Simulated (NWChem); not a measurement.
System: C₃H₄ClF; SMILES C(/Cl)=C(/C)F

All runs: NWChem. Pople sets run with spherical d functions. STO-3G and 3-21G are far too small for this property and stand as cheap habits. Geometry: optimised at PBE0/def2-SVP. Field at 589 nm.

For level B3LYP/STO-3G:

```
Quantity                          Result
--------------------------------  ------
isotropic polarisability (bohr³)    22.4
anisotropy (bohr³)                  25.3
```

Problem. How do the values read with level B3LYP/6-31G* instead?

Solution. The isotropic polarisability (bohr³) is 42.3 and the anisotropy (bohr³) comes out as 32.2.
